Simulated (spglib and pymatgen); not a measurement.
Rb₂Mo(IO₃)₆: trigonal, a = 11.7598 Å, b = 11.7598 Å, c = 11.7754 Å, α = 90.00°, β = 90.00°, γ = 120.00°.

Question: Compute d for (-1 3 0) and (0 -2 3) and their interplanar angle.

Answer: d(-1 3 0) = 3.849 Å, d(0 -2 3) = 3.109 Å, angle between normals 125.2°; both lie in the zone [932].

Question: Give the spacings of the planes (-1 1 3) and (-2 -1 3) and the angle between them.

Answer: d(-1 1 3) = 3.663 Å, d(-2 -1 3) = 2.748 Å, angle between normals 45.4°; both lie in the zone [2 -1 1].

Question: Give the spacings of the planes (-1 -1 2) and (023) and the angle between them.

Answer: d(-1 -1 2) = 4.160 Å, d(023) = 3.109 Å, angle between normals 79.3°; both lie in the zone [-7 3 -2].

Structure: Materials Project mp-557228, relaxed with DFT. Analysis: spglib and pymatgen, 0.01 Å.
